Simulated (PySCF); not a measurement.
Gas-phase reaction: 3 GaH + 5 NH3 → 3 GaH3.NH3 + N2

Method: PySCF energies plus ideal-gas RRHO corrections (1 bar). † marks an energy on the PBE0/def2-TZVP geometry and frequencies; other levels use their own. MP2 freezes the core. 6-31G* has spherical d functions here. All species are closed-shell singlets. B3LYP is the form with VWN-RPA correlation. Ga: all electrons, no relativistic terms. Adducts (GaH3.NH3) have no counterpoise correction, and HF, PBE, BLYP, B3LYP and PBE0 lack dispersion. GaH, GaH3.NH3: computed as isolated molecules; such fragments, hydroxides, amides, oligomers or adducts are transient or little studied in the gas. MP2 isn't extrapolated to the basis-set limit; its ΔH°(298 K) is -576.9 kJ in def2-SVP and -485.4 kJ in def2-TZVPP. The harmonic model lacks anharmonicity and excited electronic states, which grow with temperature; levels with a mode under 35 cm⁻¹ are left out. Soft modes under 120 cm⁻¹ make the harmonic entropy rough for GaH3.NH3.

ΔH° and ΔS° at 298 K: B3LYP/6-31G* -402 kJ, -518 J/K; B3LYP/def2-TZVP† -327 kJ, -519 J/K; M06-2X/def2-TZVP† -406 kJ, -519 J/K; MP2/def2-SVP† -577 kJ, -519 J/K; PBE/def2-SVP -468 kJ, -519 J/K.

Task: With the heat capacities included, give log10 K (1 bar) at 600, 800, 1600, 1800, 2500 K from B3LYP/6-31G*, B3LYP/def2-TZVP†, M06-2X/def2-TZVP†, MP2/def2-SVP†, PBE/def2-SVP.

Result: 
```
T (K)  B3LYP/6-31G*  B3LYP/def2-TZVP†  M06-2X/def2-TZVP†  MP2/def2-SVP†  PBE/def2-SVP
-----  ------------  ----------------  -----------------  -------------  ------------
600             8.2               1.6                8.5           23.4          13.9
800            -0.1              -5.2                0.0           11.1           4.1
1600          -11.8             -14.4              -11.8           -6.2          -9.7
1800          -12.9             -15.3              -13.0           -8.0         -11.0
2500          -15.2             -17.0              -15.3          -11.8         -13.9
```
